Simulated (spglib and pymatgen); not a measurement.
Space group Pbam (No. 55); a = 7.889 Å, b = 17.827 Å, c = 3.577 Å, α = β = γ = 90.00°

```json
[
 {"atom": "Lu", "site": "4g", "symmetry": "..m", "x": "0.1150", "y": "0.4153", "z": "0.0000"},
 {"atom": "Lu", "site": "4g", "symmetry": "..m", "x": "0.2450", "y": "0.2211", "z": "0.0000"},
 {"atom": "Lu", "site": "2a", "symmetry": "..2/m", "x": "0.0000", "y": "0.0000", "z": "0.0000"},
 {"atom": "In", "site": "4h", "symmetry": "..m", "x": "0.4251", "y": "0.3524", "z": "0.5000"},
 {"atom": "In", "site": "4h", "symmetry": "..m", "x": "0.2903", "y": "0.0663", "z": "0.5000"},
 {"atom": "Pt", "site": "4h", "symmetry": "..m", "x": "0.0279", "y": "0.3039", "z": "0.5000"}
]
```

In the conventional cell, repeated periodically, the Lu atom at (0.0000, 0.0000, 0.0000) of the first cell is removed; no atom relaxes.

Which space group has the crystal after this change?

Monoclinic, point group 2/m (order 4, from 8), Pearson symbol mP21. Sites in one of the equivalent settings:

Space group P2/m (No. 10); a = 7.889 Å, b = 3.577 Å, c = 17.827 Å, α = β = γ = 90.00°

```csv
atom,site,symmetry,x,y,z
Lu,2m,m,0.1150,0.0000,0.4153
Lu,2m,m,0.6150,0.0000,0.0847
Lu,2m,m,0.2450,0.0000,0.2211
Lu,2m,m,0.2550,0.0000,0.7211
Lu,1g,2/m,0.5000,0.0000,0.5000
In,2n,m,0.4251,0.5000,0.3524
In,2n,m,0.0749,0.5000,0.8524
In,2n,m,0.2903,0.5000,0.0663
In,2n,m,0.2097,0.5000,0.5663
Pt,2n,m,0.0279,0.5000,0.3039
Pt,2n,m,0.5280,0.5000,0.1961
```

The structure is the DFT-relaxed one (GGA, GGA+U or r2SCAN) of Materials Project entry mp-1210805. By spglib and pymatgen, symprec 0.01 Å.
